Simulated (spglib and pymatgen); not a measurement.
Consider the following.

```yaml
crystal:
  lattice:
    - [2.82512, 1.63109, 5.23597]
    - [-2.82512, 1.63109, 5.23597]
    - [0.00000, -3.26217, 5.23597]
  atoms:
    - { symbol: Zr, position: [0.42480, 0.07520, 0.75000] }
    - { symbol: Zr, position: [0.57520, 0.92480, 0.25000] }
    - { symbol: Zr, position: [0.75000, 0.42480, 0.07520] }
    - { symbol: Zr, position: [0.25000, 0.57520, 0.92480] }
    - { symbol: Zr, position: [0.07520, 0.75000, 0.42480] }
    - { symbol: Zr, position: [0.92480, 0.25000, 0.57520] }
    - { symbol: N, position: [0.33852, 0.33852, 0.33852] }
    - { symbol: N, position: [0.66148, 0.66148, 0.66148] }
    - { symbol: N, position: [0.16148, 0.16148, 0.16148] }
    - { symbol: N, position: [0.83852, 0.83852, 0.83852] }
```

Q: Find the space group, the conventional cell and the occupied Wyckoff positions.

A: Trigonal, point group -3m, Pearson symbol hR10, anti-corundum structure; the primitive cell holds 10 atoms. Sites, in one of the equivalent choices of origin:

Space group R-3c, hexagonal axes (No. 167); a = b = 5.6502 Å, c = 15.7079 Å, α = β = 90.00°, γ = 120.00°

```
atom  site  symmetry       x       y       z
----  ----  --------  ------  ------  ------
Zr     18e        .2  0.3252  0.3252  0.2500
N      12c        3.  0.0000  0.0000  0.1615
```

Structure: Materials Project mp-866083, relaxed with DFT. Analysis: spglib and pymatgen, 0.01 Å.
